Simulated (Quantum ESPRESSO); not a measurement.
Field gradients of BaSr$_{3}$O$_{4}$ from a PBE PAW density (pw.x of a modified build of Quantum ESPRESSO, JTH datasets) with the all-electron reconstruction of Petrilli and co-workers. The input of pw.x:

```
&CONTROL
  calculation = 'scf'
  prefix = 'x'
  pseudo_dir = './pseudo'
  outdir = './out'
  tprnfor = .true.
/
&SYSTEM
  ibrav = 0
  nat = 8
  ntyp = 3
  ecutwfc = 45
  ecutrho = 180
  occupations = 'fixed'
  nbnd = 36
/
&ELECTRONS
  conv_thr = 1e-11
/
ATOMIC_SPECIES
Ba 137.327 Ba.GGA_PBE-JTH.UPF
O 15.999 O.GGA_PBE-JTH.UPF
Sr 87.620 Sr.GGA_PBE-JTH.UPF
CELL_PARAMETERS angstrom
    5.315184684000     0.000000000000     0.000000000000
    0.000000000000     5.315184684000     0.000000000000
    0.000000000000     0.000000000000     5.315184684000
ATOMIC_POSITIONS crystal
Ba     0.500000000000     0.000000000000     0.000000000000
O      0.000000000000     0.000000000000     0.000000000000
Sr     0.500000000000     0.500000000000     0.500000000000
O      0.000000000000     0.500000000000     0.500000000000
Sr     0.000000000000     0.000000000000     0.500000000000
O      0.500000000000     0.000000000000     0.500000000000
Sr     0.000000000000     0.500000000000     0.000000000000
O      0.500000000000     0.500000000000     0.000000000000
K_POINTS automatic
5 5 5 0 0 0
```
The cell was made here from a computed Materials Project entry: one of 4 Sr replaced by Ba, cell and atoms relaxed (PBE without dispersion, pw.x of Quantum ESPRESSO, symmetry kept). The parent is SrO in Fm-3m. The swapped cell is a model, not a known phase. Stability against distortions was not tested.

Vzz is the sum of three terms, each taken along its main axis: the smooth valence density, the ions (nucleus and frozen core) with the augmentation charges of all other spheres, and the all-electron minus smooth density in the atom's own sphere. The split hangs on the datasets.  Cores are frozen. Against all-electron runs on small test molecules, this scheme's |Vzz| missed by −2 to +6 % on O.

```
site                smooth valence density  ions and other spheres  own sphere  Vzz (a.u.)
------------------  ----------------------  ----------------------  ----------  ----------
O1 (atoms 2, 6, 8)                  -0.132                   0.062           …           …
```

Task: Some entries are withheld; supply them.

Result: 
- O1 (atoms 2, 6, 8), own sphere: -0.253
- O1 (atoms 2, 6, 8), Vzz (a.u.): -0.322
